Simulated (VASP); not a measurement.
# TiO2: X-ray absorption with a core hole, part 4 of 4

Aim: an X-ray absorption edge of TiO2 by the supercell core-hole method. The cell has space group C2/c, a computed entry that need not be the common form of this compound. The start is a computed cell from the Materials Project.

VASP 6.6.1, plane waves and PAW; the level of theory is named at each step.

So far. Step 2 (Relaxation): At LDA, with these data sets, the largest force is down to 0.0098 eV/Å. Step 4 (L2,3 edge, Wyckoff site Ti e, full hole): The smoothed xx curve reaches a tenth of its top at about 443 eV.

## Step 5: L2,3 edge, Wyckoff site Ti e, no hole

This step: supercell core-hole method, LDA, no hole, no spin polarisation; plane waves and PAW (Ti_sv, Ti_sv, O) (VASP 6.6.1).

With CLZ = 0 the final states feel no hole, which shows what the hole does. NBANDS covers the range above the edge.

INCAR reads:

```
SYSTEM = TiO2
PREC = Accurate
ENCUT = 400
EDIFF = 1E-06
NELM = 100
ISMEAR = 0
SIGMA = 0.05
LREAL = Auto
ALGO = Normal
GGA = CA
NBANDS = 512
LASPH = .TRUE.
LWAVE = .FALSE.
LCHARG = .FALSE.
ICORELEVEL = 2
CLNT = 1
CLN = 2
CLL = 1
CLZ = 0
CH_LSPEC = .TRUE.
CH_NEDOS = 1500
CH_SIGMA = 0.5
```

POSCAR reads:

```
TiO2
1.0
    5.4120680000     -5.4133100000      0.0000000000
    5.4120680000      5.4133100000      0.0000000000
   -5.2670620000      0.0000000000      9.5932740000
Ti Ti O
1 15 32
Direct
    0.0641883155      0.4358116845      0.1250000000
    0.0641883155      0.4358116845      0.6250000000
    0.0641883155      0.9358116845      0.1250000000
    0.0641883155      0.9358116845      0.6250000000
    0.5641883155      0.4358116845      0.1250000000
    0.5641883155      0.4358116845      0.6250000000
    0.5641883155      0.9358116845      0.1250000000
    0.5641883155      0.9358116845      0.6250000000
    0.4358116845      0.0641883155      0.3750000000
    0.4358116845      0.0641883155      0.8750000000
    0.4358116845      0.5641883155      0.3750000000
    0.4358116845      0.5641883155      0.8750000000
    0.9358116845      0.0641883155      0.3750000000
    0.9358116845      0.0641883155      0.8750000000
    0.9358116845      0.5641883155      0.3750000000
    0.9358116845      0.5641883155      0.8750000000
    0.1648986340      0.0425261808      0.3314415482
    0.1648986341      0.0425261809      0.8314415481
    0.1648986340      0.5425261808      0.3314415482
    0.1648986341      0.5425261808      0.8314415481
    0.6648986341      0.0425261808      0.3314415482
    0.6648986341      0.0425261808      0.8314415481
    0.6648986341      0.5425261808      0.3314415482
    0.6648986341      0.5425261808      0.8314415481
    0.3351013660      0.4574738192      0.1685584519
    0.3351013660      0.4574738192      0.6685584519
    0.3351013660      0.9574738192      0.1685584519
    0.3351013660      0.9574738192      0.6685584519
    0.8351013660      0.4574738192      0.1685584519
    0.8351013660      0.4574738192      0.6685584519
    0.8351013659      0.9574738191      0.1685584519
    0.8351013660      0.9574738192      0.6685584519
    0.4574738192      0.3351013659      0.4185584518
    0.4574738192      0.3351013659      0.9185584518
    0.4574738192      0.8351013660      0.4185584518
    0.4574738192      0.8351013660      0.9185584518
    0.9574738192      0.3351013659      0.4185584518
    0.9574738191      0.3351013659      0.9185584518
    0.9574738192      0.8351013660      0.4185584518
    0.9574738191      0.8351013659      0.9185584518
    0.0425261808      0.1648986340      0.0814415482
    0.0425261809      0.1648986340      0.5814415482
    0.0425261808      0.6648986340      0.0814415482
    0.0425261809      0.6648986341      0.5814415482
    0.5425261808      0.1648986340      0.0814415482
    0.5425261808      0.1648986340      0.5814415482
    0.5425261808      0.6648986340      0.0814415482
    0.5425261808      0.6648986340      0.5814415482
```

KPOINTS reads:

```
Automatic mesh
0
Gamma
2 2 2
0 0 0
```

The projector-augmented-wave data sets are Ti_sv, Ti_sv and O (PBE family, release 64).

Command:

```bash
mpirun -np 8 vasp_std
```

What it wrote:

```text
[... set-up lines as in an earlier step ...]
 entering main loop
       N       E                     dE             d eps       ncg     rms          rms(c)
DAV:   1     0.441980783495E+04    0.44198E+04   -0.11478E+05  6144   0.741E+02
DAV:   2     0.764455584235E+02   -0.43434E+04   -0.38551E+04  6144   0.257E+02
DAV:   3    -0.552855854775E+03   -0.62930E+03   -0.60186E+03  6984   0.105E+02
DAV:   4    -0.601435885047E+03   -0.48580E+02   -0.46989E+02  8816   0.241E+01
DAV:   5    -0.602746728093E+03   -0.13108E+01   -0.13087E+01  6960   0.413E+00    0.880E+01
DAV:   6    -0.478730492920E+03    0.12402E+03   -0.81655E+01  8184   0.441E+01    0.322E+01
DAV:   7    -0.473997952430E+03    0.47325E+01   -0.40567E+01  7552   0.165E+01    0.263E+01
DAV:   8    -0.473044760841E+03    0.95319E+00   -0.44664E+00  7768   0.101E+01    0.142E+01
DAV:   9    -0.471048857224E+03    0.19959E+01   -0.24799E+00  7800   0.474E+00    0.472E+00
DAV:  10    -0.470870745558E+03    0.17811E+00   -0.31729E-01  7752   0.124E+00    0.173E+00
DAV:  11    -0.470836626253E+03    0.34119E-01   -0.39656E-02  8584   0.553E-01    0.438E-01
DAV:  12    -0.470836494141E+03    0.13211E-03   -0.14814E-02  6816   0.224E-01    0.308E-01
DAV:  13    -0.470836593531E+03   -0.99390E-04   -0.64291E-04  6864   0.822E-02    0.139E-01
DAV:  14    -0.470836332653E+03    0.26088E-03   -0.15057E-04  7336   0.431E-02    0.586E-02
DAV:  15    -0.470836280981E+03    0.51672E-04   -0.70182E-05  8608   0.251E-02    0.164E-02
DAV:  16    -0.470836283852E+03   -0.28706E-05   -0.22734E-05  7040   0.743E-03    0.181E-02
DAV:  17    -0.470836283233E+03    0.61835E-06   -0.51444E-07  4368   0.246E-03
   1 F= -.47083628E+03 E0= -.47083628E+03  d E =-.729604E-12
 Starting Core_Hole_Spec
 Ending Core_Hole_Spec
```

It took 6.1 min on 8 MPI ranks of Intel Xeon 6975P-C (Granite Rapids), shared host; peak memory 2.1 GiB; 48 min of CPU time.

OUTCAR, selected parts (step 5):

```text
   NELECT =     384.0000    total number of electrons

 the core state eigenenergies are
   1-  1s  -4859.9545  2s   -528.8788  2p   -436.1388
   2-  1s  -4859.9545  2s   -528.8788  2p   -436.1388
   3-  1s  -4859.9545  2s   -528.8788  2p   -436.1388
   4-  1s  -4859.9545  2s   -528.8788  2p   -436.1388
   5-  1s  -4859.9545  2s   -528.8788  2p   -436.1388
   6-  1s  -4859.9545  2s   -528.8788  2p   -436.1388
   7-  1s  -4859.9545  2s   -528.8788  2p   -436.1388
   8-  1s  -4859.9545  2s   -528.8788  2p   -436.1388
   9-  1s  -4859.9545  2s   -528.8788  2p   -436.1388
  10-  1s  -4859.9545  2s   -528.8788  2p   -436.1388
  11-  1s  -4859.9545  2s   -528.8788  2p   -436.1388
  12-  1s  -4859.9545  2s   -528.8788  2p   -436.1388
  13-  1s  -4859.9545  2s   -528.8788  2p   -436.1388
  14-  1s  -4859.9545  2s   -528.8788  2p   -436.1388
  15-  1s  -4859.9545  2s   -528.8788  2p   -436.1388
  16-  1s  -4859.9545  2s   -528.8788  2p   -436.1388
  17-  1s   -501.6596
  18-  1s   -501.6595
  19-  1s   -501.6595
  20-  1s   -501.6596
  21-  1s   -501.6596
  22-  1s   -501.6595
  23-  1s   -501.6595
  24-  1s   -501.6596
  25-  1s   -501.6595
[...]
47-  1s   -501.6596
  48-  1s   -501.6595

 E-fermi :   2.8930

 k-point     1 :       0.0000    0.0000    0.0000
  band No.  band energies     occupation
    ...
    188       2.6174      2.00000
    189       2.6475      2.00000
    190       2.6475      2.00000
    191       2.6484      2.00000
    192       2.6530      2.00000
    193       4.6816      0.00000
    194       5.0343      0.00000
    195       5.0343      0.00000
    196       5.4129      0.00000
    197       5.7387      0.00000
    ...

  Total      -65.9501770    -65.9662023    -53.7719411      0.0000000      0.0000000     -2.8424351
  in kB     -187.9765007   -188.0221771   -153.2651128      0.0000000      0.0000000     -8.1017373
  external PRESSURE =    -176.4212635 kB  Pullay stress =       0.0000000 kB

 POSITION                                       TOTAL-FORCE (eV/Angst)
 -----------------------------------------------------------------------------------
      2.04765      2.01171      1.19916        -0.000000      0.002991      0.000000
     -0.58588      2.01171      5.99580         0.000000      0.002963      0.000000
      4.75369      4.71837      1.19916        -0.000003      0.003004      0.000006
      2.12015      4.71837      5.99580         0.000006      0.003003      0.000001
      4.75369     -0.69494      1.19916         0.000003      0.003004     -0.000006
      2.12015     -0.69494      5.99580        -0.000006      0.003003     -0.000001
      7.45972      2.01171      1.19916         0.000000      0.002969      0.000000
      4.82619      2.01171      5.99580         0.000000      0.002992      0.000000
      0.73089     -2.01171      3.59748        -0.000002     -0.002996      0.000003
     -1.90265     -2.01171      8.39411         0.000002     -0.002996     -0.000003
      3.43692      0.69494      3.59748         0.000000     -0.002990     -0.000001
      0.80339      0.69494      8.39411        -0.000008     -0.002983     -0.000009
      3.43692     -4.71837      3.59748         0.000008     -0.002983      0.000009
      0.80339     -4.71837      8.39411        -0.000000     -0.002990      0.000001
      6.14295     -2.01171      3.59748        -0.000001     -0.003001      0.000003
      3.50942     -2.01171      8.39411         0.000001     -0.003001     -0.000003
     -0.62313     -0.66244      3.17961        -0.005151      0.003138     -0.005230
     -3.25666     -0.66244      7.97625        -0.005149      0.003137     -0.005228
      2.08291      2.04421      3.17961        -0.005166      0.003156     -0.005214
     -0.55062      2.04421      7.97625        -0.005165      0.003155     -0.005223
      2.08291     -3.36910      3.17961        -0.005163      0.003150     -0.005236
     -0.55062     -3.36910      7.97625        -0.005163      0.003151     -0.005219
      4.78894     -0.66244      3.17961        -0.005145      0.003134     -0.005226
      2.15541     -0.66244      7.97625        -0.005146      0.003134     -0.005230
[...]
-----------------------------------------------------------------------------------
    total drift:                                0.000002     -0.000013     -0.000004

  FREE ENERGIE OF THE ION-ELECTRON SYSTEM (eV)
  ---------------------------------------------------
  free  energy   TOTEN  =      -470.8362832334 eV

  energy  without entropy=     -470.8362832334  energy(sigma->0) =     -470.83628323

[... 9 parts as in an earlier step ...]

[... 6 further parts left out ...]
```

Numbers from this step:

- free energy (TOTEN): -470.8363 eV
- Fermi energy: 2.893 eV
- pressure: -17.64 GPa

The imaginary dielectric function times 10^5 has structure finer than the step of the table below, so its rows give means over 1 eV, whole bins alone (the curve runs from 442 to 487 eV). Peaks (eV: height): xx 446.7: 234, 449.9: 135; zz 446.7: 272, 449.6: 153.

Smoothed further by a Gaussian, to a width of roughly 1 to 1.2 eV in all; heights scale with one over the cell volume; the energy axis is the program's own, and the fall at its high end is where NBANDS ends. Imaginary dielectric function times 10^5 against photon energy; means over each step:

| photon energy (eV) | xx | zz |
| --- | --- | --- |
| 443 | 8.8e-4 | 0 |
| 444 | 0.335 | 0.0325 |
| 445 | 15.5 | 7.93 |
| 446 | 142 | 142 |
| 447 | 213 | 229 |
| 448 | 123 | 98.7 |
| 449 | 109 | 131 |
| 450 | 124 | 126 |
| 451 | 38.7 | 28.6 |
| 452 | 1.72 | 2.62 |
| 453 | 1.61 | 2.29 |
| 454 | 4.26 | 5.22 |
| 455 | 5.31 | 7.14 |
| 456 | 4.68 | 5.45 |
| 457 | 5.18 | 3.33 |
| 458 | 5.02 | 4.02 |
| 459 | 9.65 | 10.0 |
| 460 | 12.2 | 12.1 |
| 461 | 15.5 | 11.0 |
| 462 | 11.3 | 7.66 |
| 463 | 9.45 | 7.94 |
| 464 | 11.4 | 12.5 |
| 465 | 11.3 | 9.37 |
| 466 | 15.4 | 13.7 |
| 467 | 14.6 | 19.1 |
| 468 | 11.6 | 16.1 |
| 469 | 9.43 | 12.1 |
| 470 | 7.34 | 8.43 |
| 471 | 5.00 | 5.55 |
| 472 | 5.11 | 4.30 |
| 473 | 8.15 | 6.80 |
| 474 | 8.68 | 7.60 |
| 475 | 8.35 | 8.08 |
| 476 | 9.45 | 9.93 |
| 477 | 7.41 | 8.62 |
| 478 | 3.48 | 3.34 |
| 479 | 0.350 | 0.270 |
| 480 | 0.00193 | 0.00132 |

The smoothed xx curve reaches a tenth of its top at about 445 eV.

## Step 6: Summary

This step: supercell core-hole method, LDA; plane waves and PAW (VASP 6.6.1).

No new run; the numbers come from the runs before.

Core-hole runs:

| site | hole | cost (core minutes) |
| --- | --- | --- |
| Ti e | full hole | 59.35 |
| Ti e | no hole | 48.68 |

## Step 7: Outcome

```
L2,3 edge of Ti e, full hole : xx reaches a tenth of its top at 443.11 eV on the program's axis; share within the next 5 eV of the next 20 eV: 89 %
L2,3 edge of Ti e, no hole   : xx reaches a tenth of its top at 445.25 eV on the program's axis; share within the next 5 eV of the next 20 eV: 80 %
```

**Reading.** The Ti L2,3 edge, for light polarised along x, reaches a tenth of its top at 443.11 eV on the program's axis. That mark passes over any weaker pre-edge, and only dipole transitions enter. In the charged run (full hole) weight just under or at the onset may be a state bound to the hole or the highest filled band counted as a final state; this wasn't checked, so onset and share of that run are in doubt. Share of the first 20 eV of absorption, for light polarised along x, that lies within 5 eV of each run's own onset: 80 % with no hole and 89 % with full hole. One site of the element was run (Wyckoff letter e). With 48 atoms and a 2×2×2 mesh the peak shapes still carry the imprint of the mesh. The fall at the high end is where NBANDS ends. The method knows neither the spin-orbit splitting of the core shell nor multiplets, so the measured edge has more structure. The other core electrons stay frozen, so neither the program's energy axis nor the change of TOTEN is an excitation energy; spectra are aligned at the onset when set beside measurement. The given cell is kept, although it stands at -17.5 GPa at LDA and ENCUT = 400 eV, which holds the mismatch of the given cell with this functional, any error of the entry itself and any basis-set error; the relaxation of the atoms, at LDA and ENCUT = 520 eV, gave -10.8 GPa. So large a force or stress means that the given cell is far from the equilibrium of this level, whether by faulty coordinates, another magnetic state or phase, or the functional; the values can't be taken for those of the compound at rest. Not tabulated here, as repeats of values shown or as unfit to read for their mesh, reference level or band range: gaps (L2,3 edge, relaxation, supercell without a hole); pressures of a box with vacuum or a charge (L2,3 edge); core levels (L2,3 edge).

[Lines on the potential files, build, host, timing and source positions are cut from VASP's logs without a mark.]

[Logs are printed without paths, hosts, clocks, repeated set-up lines and the standing remarks that a program may print on its own settings, such as how far it seeks lower states.]

[Hosts, paths, dates, database ids (printed as entryN), source tags and the programs' standing remarks are cut or masked in the printed files.]
